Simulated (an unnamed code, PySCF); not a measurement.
Si(Br)(OH)3 (BrH3O3Si), SMILES O[Si](Br)(O)O. Atoms are numbered in the order given.

```xyz
8

O      0.1922    -2.0155    -0.5683
Si    -0.5260    -0.6723     0.0790
O     -0.8466    -0.9364     1.6811
O     -1.9411    -0.3651    -0.7226
Br     0.8588     1.0972    -0.1292
H      0.5158    -1.9145    -1.4805
H     -0.0640    -1.0089     2.2549
H     -2.3815     0.4689    -0.4828
```

Geometry optimised at PBE-D3(BJ)/def2-SVP. The values are those of a single conformer.

Vertical ionisation energy (IE) and electron affinity (EA) in eV. Rows of orbital energies are one-electron estimates. Where ΔSCF, EOM or ADC give a negative EA the extra electron is unbound and the value depends on the basis.

```
level                                                                   IE     EA
-------------------------------------------------------------------  -----  -----
−ε(HOMO), −ε(LUMO), B3LYP/def2-TZVP (PySCF)                           8.35   0.32
−ε(HOMO), −ε(LUMO), PBE/def2-TZVP (PySCF)                             7.24   0.90
ΔSCF, PBE0/def2-SVPD (unnamed code), final states of multiplicity 2 and 2      ?      ?
ΔSCF, PBE/def2-SVPD (unnamed code), final states of multiplicity 2 and 2   10.50  -0.46
```

Problem. What belongs in the gaps? (Estimate from the structure and the level; the computed values follow.)

Solution. 
- ΔSCF, PBE0/def2-SVPD (unnamed code), final states of multiplicity 2 and 2, IE: 11.03
- ΔSCF, PBE0/def2-SVPD (unnamed code), final states of multiplicity 2 and 2, EA: -0.69

Problem. What vertical singlet–triplet gap does ΔSCF give with PBE0/def2-SVPD (unnamed code) and with PBE/def2-SVPD (unnamed code)? (The exact figures need the calculation; the answer reports its results.)

Solution. 6.89 and 6.26 eV (triplet above singlet where positive).
